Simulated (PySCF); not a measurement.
C2H6As, multiplicity 2. Atoms are numbered in the order given.

```xyz
9

C      1.4709     0.0000     0.8318
As     0.0000     0.0000    -0.5003
C     -1.4709     0.0000     0.8318
H      1.4067    -0.8936     1.4738
H      2.4421     0.0000     0.3162
H      1.4067     0.8936     1.4738
H     -1.4067    -0.8936     1.4738
H     -2.4421     0.0000     0.3162
H     -1.4067     0.8936     1.4738
```
Charge 0, spin multiplicity 2.

Geometry: B3LYP-D3(BJ)/def2-SVP. The isomer is the one that the SMILES or the coordinates give; other isomers of the formula were not compared.

All values below come from PBE/def2-TZVPD (PySCF).

Mulliken values depend strongly on the basis, most of all with diffuse functions as here. ESP charges are fitted to the potential on shells at 1.4 to 2.0 van der Waals radii. Atomic charges (e):

| atom | ESP fit | Mulliken | meta-Löwdin | Mulliken spin |
|---|---|---|---|---|
| C1 | -0.15 | -0.69 | -0.50 | -0.10 |
| As2 | -0.11 | 0.04 | 0.23 | 1.10 |
| C3 | -0.15 | -0.69 | -0.50 | -0.10 |
| H4 | 0.07 | 0.22 | 0.13 | 0.02 |
| H5 | 0.06 | 0.22 | 0.13 | 0.00 |
| H6 | 0.07 | 0.22 | 0.13 | 0.02 |
| H7 | 0.07 | 0.22 | 0.13 | 0.02 |
| H8 | 0.06 | 0.22 | 0.13 | 0.00 |
| H9 | 0.07 | 0.22 | 0.13 | 0.02 |
